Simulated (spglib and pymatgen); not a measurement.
## Dy5(SiSb)2: one structure

```yaml
crystal:
  lattice:
    - [7.53967, -3.91927, 0.00000]
    - [7.53967, 3.91927, 0.00000]
    - [0.00000, 0.00000, 7.86313]
  atoms:
    - { symbol: Dy, position: [0.29171, 0.95981, 0.33408] }
    - { symbol: Dy, position: [0.70829, 0.04019, 0.66592] }
    - { symbol: Dy, position: [0.20829, 0.54019, 0.83408] }
    - { symbol: Dy, position: [0.79171, 0.45981, 0.16592] }
    - { symbol: Dy, position: [0.95981, 0.29171, 0.66592] }
    - { symbol: Dy, position: [0.04019, 0.70829, 0.33408] }
    - { symbol: Dy, position: [0.54019, 0.20829, 0.16592] }
    - { symbol: Dy, position: [0.45981, 0.79171, 0.83408] }
    - { symbol: Dy, position: [0.00000, 0.00000, 0.00000] }
    - { symbol: Dy, position: [0.50000, 0.50000, 0.50000] }
    - { symbol: Si, position: [0.36815, 0.63185, 0.13050] }
    - { symbol: Si, position: [0.63185, 0.36815, 0.86950] }
    - { symbol: Si, position: [0.13185, 0.86815, 0.63050] }
    - { symbol: Si, position: [0.86815, 0.13185, 0.36950] }
    - { symbol: Sb, position: [0.20519, 0.20519, 0.00000] }
    - { symbol: Sb, position: [0.79481, 0.79481, 0.00000] }
    - { symbol: Sb, position: [0.29481, 0.29481, 0.50000] }
    - { symbol: Sb, position: [0.70519, 0.70519, 0.50000] }
```

Task: Give the reciprocal lattice vectors (with 2π) and the volume of the Brillouin zone.

Result: rows in 1/Å:
```
 0.4167  -0.8016   0.0000
 0.4167   0.8016   0.0000
 0.0000   0.0000   0.7991
```

Zone volume 0.5338 Å⁻³.

Task: Reduce the Γ-centred 7×7×6 Monkhorst–Pack mesh by symmetry and time reversal: how many points are left?

Result: 64 of 294.

The structure is the DFT-relaxed one (GGA, GGA+U or r2SCAN) of Materials Project entry mp-1212829. Worked out with spglib and pymatgen to 0.01 Å.
